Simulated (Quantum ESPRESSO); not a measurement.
## Input and output of a self-consistent single point for CsBr (Pm-3m, 2 atoms in the cell) (Quantum ESPRESSO)

Method: revPBE, PseudoDojo standard norm-conserving (PBE) pseudopotentials (plane waves; Quantum ESPRESSO).

This input was run:

```fortran
&control
   calculation = 'scf'
   prefix = 'csbr'
   outdir = './work'
   pseudo_dir = './'
   tprnfor = .true.
   tstress = .true.
/
&system
   ibrav = 0
   nat = 2
   ntyp = 2
   ecutwfc = 50
   occupations = 'smearing'
   smearing = 'gaussian'
   degauss = 0.000734986
   input_dft = 'revpbe'
/
&electrons
   conv_thr = 1e-8
   mixing_beta = 0.4
/
ATOMIC_SPECIES
Cs   132.9055  Cs.upf
Br    79.9040  Br.upf
CELL_PARAMETERS angstrom
   4.3256200000     0.0000000000     0.0000000000
   0.0000000000     4.3256200000     0.0000000000
   0.0000000000     0.0000000000     4.3256200000
ATOMIC_POSITIONS crystal
Cs    0.0000000000    0.0000000000    0.0000000000
Br    0.5000000000    0.5000000000    0.5000000000
K_POINTS automatic
6 6 6  0 0 0
```

The program printed (abridged):

```
     Message from routine setup:
     using ibrav=0 with symmetry is DISCOURAGED, use correct ibrav instead
     G-vector sticks info
     --------------------
     sticks:   dense  smooth     PW     G-vecs:    dense   smooth      PW
     Sum        1069    1069    325                26001    26001    4337

     bravais-lattice index     =            0
     lattice parameter (alat)  =       8.1742  a.u.
     unit-cell volume          =     546.1874 (a.u.)^3
     number of atoms/cell      =            2
     number of atomic types    =            2
     number of electrons       =        16.00
     number of Kohn-Sham states=           12
     kinetic-energy cutoff     =      50.0000  Ry
     charge density cutoff     =     200.0000  Ry
     scf convergence threshold =      1.0E-08
     mixing beta               =       0.4000
     number of iterations used =            8  plain     mixing
     Exchange-correlation= REVPBE
                           (   1   4   4   4   0   0   0)

     crystal axes: (cart. coord. in units of alat)
               a(1) = (   1.000000   0.000000   0.000000 )
               a(2) = (   0.000000   1.000000   0.000000 )
               a(3) = (   0.000000   0.000000   1.000000 )

     reciprocal axes: (cart. coord. in units 2 pi/alat)
               b(1) = (  1.000000  0.000000  0.000000 )
               b(2) = (  0.000000  1.000000  0.000000 )
               b(3) = (  0.000000  0.000000  1.000000 )

     ./Cs.upf
     Pseudo is Norm-conserving + core correction, Zval =  9.0
     Using radial grid of 2414 points,  8 beta functions with:

     ./Br.upf
     Pseudo is Norm-conserving + core correction, Zval =  7.0
     Using radial grid of 1098 points,  6 beta functions with:

     atomic species   valence    mass     pseudopotential
     Cs                9.00   132.90550     Cs( 1.00)
     Br                7.00    79.90400     Br( 1.00)

     48 Sym. Ops., with inversion, found

   Cartesian axes

     site n.     atom                  positions (alat units)
         1        Cs     tau(   1) = (   0.0000000   0.0000000   0.0000000  )
         2        Br     tau(   2) = (   0.5000000   0.5000000   0.5000000  )

     number of k points=    20  Gaussian smearing, width (Ry)=  0.0007
                       cart. coord. in units 2pi/alat
        k(    1) = (   0.0000000   0.0000000   0.0000000), wk =   0.0092593
        k(    2) = (   0.0000000   0.0000000   0.1666667), wk =   0.0555556
        k(    3) = (   0.0000000   0.0000000   0.3333333), wk =   0.0555556
   [... 17 lines left out ...]

     Dense  grid:    26001 G-vectors     FFT dimensions: (  40,  40,  40)

     Initial potential from superposition of free atoms

     starting charge      15.9618, renormalised to      16.0000

     Self-consistent Calculation

     iteration #  1     ecut=    50.00 Ry     beta= 0.40
     Davidson diagonalization with overlap
     ethr =  1.00E-02,  avg # of iterations =  5.6

     Threshold (ethr) on eigenvalues was too large:
     Diagonalizing with lowered threshold

     Davidson diagonalization with overlap
     ethr =  3.75E-04,  avg # of iterations =  2.0

     total energy              =     -78.52673306 Ry
     estimated scf accuracy    <       0.05895955 Ry

     iteration #  2     ecut=    50.00 Ry     beta= 0.40
     Davidson diagonalization with overlap
     ethr =  3.68E-04,  avg # of iterations =  2.8

     total energy              =     -78.53449627 Ry
     estimated scf accuracy    <       0.00478606 Ry

     iteration #  3     ecut=    50.00 Ry     beta= 0.40
     Davidson diagonalization with overlap
     ethr =  2.99E-05,  avg # of iterations =  7.5

     total energy              =     -78.53558943 Ry
     estimated scf accuracy    <       0.00097341 Ry

   [... 5 blocks of this kind left out ...]

     iteration #  9     ecut=    50.00 Ry     beta= 0.40
     Davidson diagonalization with overlap
     ethr =  1.05E-10,  avg # of iterations =  2.3

     total energy              =     -78.53579996 Ry
     estimated scf accuracy    <       0.00000002 Ry

     iteration # 10     ecut=    50.00 Ry     beta= 0.40
     Davidson diagonalization with overlap
     ethr =  9.41E-11,  avg # of iterations =  2.0

     End of self-consistent calculation

          k = 0.0000 0.0000 0.0000 (  3239 PWs)   bands (ev):

   -16.8773  -9.3346  -3.4664  -3.4664  -3.4664   2.9828   2.9828   2.9828
     7.6426   8.1247   8.1247  12.1035

          k = 0.0000 0.0000 0.1667 (  3239 PWs)   bands (ev):

   -16.8659  -9.3366  -3.5607  -3.4440  -3.4440   2.6127   2.9399   2.9399
     8.2609   8.2949   8.6910  11.9561

   [... 18 blocks of this kind left out ...]

     the Fermi energy is     4.9760 ev

!    total energy              =     -78.53579996 Ry
     estimated scf accuracy    <          3.6E-10 Ry
     smearing contrib. (-TS)   =      -0.00000000 Ry
     internal energy E=F+TS    =     -78.53579996 Ry

     The total energy is F=E-TS. E is the sum of the following terms:
     one-electron contribution =      -5.89332203 Ry
     hartree contribution      =       9.16548600 Ry
     xc contribution           =     -24.32338184 Ry
     ewald contribution        =     -57.48458210 Ry

     convergence has been achieved in  10 iterations

     Forces acting on atoms (cartesian axes, Ry/au):

     atom    1 type  1   force =     0.00000000    0.00000000    0.00000000
     atom    2 type  2   force =     0.00000000    0.00000000    0.00000000

     Total force =     0.000000     Total SCF correction =     0.000000

          total   stress  (Ry/bohr**3)                   (kbar)     P=       17.34
   0.00011786   0.00000000   0.00000000           17.34        0.00        0.00
   0.00000000   0.00011786   0.00000000            0.00       17.34        0.00
   0.00000000   0.00000000   0.00011786            0.00        0.00       17.34

   JOB DONE.
```

The run converged in 10 iterations.

The starting cell comes from a database of computed structures (which also holds hypothetical and non-ambient phases and stackings), without a prior relaxation at this level.
